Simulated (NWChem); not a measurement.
Plane-wave run on BeSe (space group F-43m)

```xyz
2
Lattice="0.0000 2.5840 2.5840 2.5840 0.0000 2.5840 2.5840 2.5840 0.0000" Properties=species:S:1:pos:R:3 pbc="T T T"
Be     0.0000     0.0000     0.0000
Se     1.2920     1.2920     1.2920
```

All runs are NWChem calculations. Origin of the cell: Materials Project cell, not relaxed here.

Norm-conserving pseudopotentials with valence charges Be 2, Se 6, fixed occupations, no spin-orbit coupling, density cut at twice the wavefunction cutoff.

The filled d shells of Se are in the core.

Level: revPBE, Troullier-Martins, cutoff 30 Ha, density from a 4×4×4 mesh. Bands run along Γ–X–U|K–Γ–L–W–X with k in units of the cell's reciprocal vectors.

**Question.** Give the band energies at the labelled points, in eV from the valence-band top.

**Answer.** 
| point | k | band 1 | band 2 | band 3 | band 4 | band 5 | band 6 |
|---|---|---|---|---|---|---|---|
| Γ | 0.000 0.000 0.000 | -13.69 | 0.00 | 0.00 | 0.00 | 4.43 | 4.83 |
| X | -0.500 -0.500 0.000 | -11.95 | -4.98 | -2.59 | -2.59 | 2.68 | 4.06 |
| U | -0.375 -0.375 0.250 | -11.96 | -4.58 | -3.90 | -2.17 | 3.73 | 6.69 |
| K | -0.375 0.000 0.375 | -11.96 | -4.58 | -3.90 | -2.16 | 3.73 | 6.69 |
| L | 0.000 0.000 0.500 | -12.39 | -5.57 | -1.06 | -1.05 | 4.23 | 5.80 |
| W | -0.500 -0.250 0.250 | -11.91 | -4.36 | -3.69 | -3.20 | 6.15 | 7.08 |
Bands up to 4 are filled.
